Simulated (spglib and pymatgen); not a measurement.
Total pair distribution g(r) of the ideal crystal, all pairs weighted alike, broadened by a Gaussian of σ = 0.08 Å:

| r (Å) | g(r) |
|---|---|
| 1.7 | 0.00 |
| 1.8 | 0.03 |
| 1.9 | 0.37 |
| 2.0 | 0.87 |
| 2.1 | 0.84 |
| 2.2 | 1.69 |
| 2.3 | 2.70 |
| 2.4 | 2.23 |
| 2.5 | 1.14 |
| 2.6 | 0.77 |
| 2.7 | 1.22 |
| 2.8 | 1.24 |
| 2.9 | 0.87 |
| 3.0 | 0.55 |
| 3.1 | 0.44 |
| 3.2 | 0.52 |
| 3.3 | 0.53 |
| 3.4 | 0.84 |
| 3.5 | 1.45 |
| 3.6 | 1.85 |
| 3.7 | 1.28 |
| 3.8 | 0.86 |
| 3.9 | 0.98 |
| 4.0 | 0.93 |
| 4.1 | 0.99 |
| 4.2 | 1.17 |
| 4.3 | 1.38 |
| 4.4 | 1.21 |
| 4.5 | 1.04 |
| 4.6 | 0.81 |
| 4.7 | 0.68 |
| 4.8 | 0.57 |
| 4.9 | 0.60 |
| 5.0 | 0.86 |
| 5.1 | 0.97 |
| 5.2 | 0.84 |
| 5.3 | 1.13 |
| 5.4 | 1.55 |
| 5.5 | 1.32 |
| 5.6 | 1.05 |
| 5.7 | 0.95 |
| 5.8 | 1.18 |
| 5.9 | 1.06 |
| 6.0 | 0.86 |

Question: Which structure gives this pair distribution?
(A) YBrO, P4/nmm, origin choice 1 (No. 129), a = b = 3.8409 Å, c = 8.6432 Å, α = β = γ = 90.00°
(B) YOF, P4/nmm, origin choice 1 (No. 129), a = b = 3.8323 Å, c = 5.4467 Å, α = β = γ = 90.00°
(C) YVO4, I4₁/amd, origin choice 1 (No. 141), a = b = 7.1347 Å, c = 6.2967 Å, α = β = γ = 90.00°
(D) Y2HgO4, C2/m (No. 12), a = 13.5992 Å, b = 3.6061 Å, c = 10.0804 Å, α = γ = 90.00°, β = 122.69°

Answer: D, Y2HgO4, C2/m (No. 12), a = 13.5992 Å, b = 3.6061 Å, c = 10.0804 Å, α = γ = 90.00°, β = 122.69°

Other candidates: YOF, DFT-relaxed, Materials Project mp-10219; YVO4, DFT-relaxed, Materials Project mp-19133; YBrO, DFT-relaxed, Materials Project mp-768906.

Structure: Materials Project mp-756103, relaxed with DFT. By spglib and pymatgen, symprec 0.01 Å.
